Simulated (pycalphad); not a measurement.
CALPHAD calculation (pycalphad, COST 507 light-alloy database (1999)), 1 atm. The data set is of 1999 and partly superseded. Amounts are mole fractions of atoms.

Problem. Give the equilibrium state of Mn-16.64Al (wt.%) at 1560 K.

Solution. 
```
T = 1560.00 K, P = 101325 Pa, N = 1 mol of atoms
G = -105275 J/mol, H = 33281 J/mol, S = 88.82 J/(mol K)  (SER reference)
chemical potentials (J/mol): Mn -101772, Al -113893
phase             fraction      x(Mn)      x(Al)
BCC_A2              0.8024     0.7171     0.2829
LIQUID              0.1976     0.6861     0.3139
```

BCC_A2 is bcc.
